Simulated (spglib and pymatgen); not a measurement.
Space group Pm-3m (No. 221); a = b = c = 4.4552 Å, α = β = γ = 90.00°

```
atom  site  symmetry       x       y       z
----  ----  --------  ------  ------  ------
Zr      3c    4/mm.m  0.0000  0.5000  0.5000
Cd      1a      m-3m  0.0000  0.0000  0.0000
```

### Question
Do the factor-group analysis of the Γ-point phonons.

### Answer
Point group m-3m, 4 atoms in the primitive cell, 12 modes. Γ = 3T1u + T2u. Acoustic: T1u. IR active: 2T1u. Raman active: none. Silent: T2u. (Labels as in phonopy's character tables, standard setting.)

### Question
Which tensor components does the point group allow?

### Answer
```
Property                                                                                Value
------------------------  -------------------------------------------------------------------
Point group                                                                              m-3m
Centre of inversion                                                                       yes
Chiral (Sohncke) group                                                                     no
Spontaneous polarisation                                                            forbidden
Dielectric tensor                                       1 independent; non-zero ε11, ε22, ε33
Piezoelectric tensor                                                                 all zero
Elastic tensor            3 independent; non-zero C11, C12, C13, C22, C23, C33, C44, C55, C66
```

(Cartesian frame: a along x, b in the xy plane; Voigt indices.)

Structure: Materials Project mp-1188029, relaxed with DFT. By spglib and pymatgen, symprec 0.01 Å.
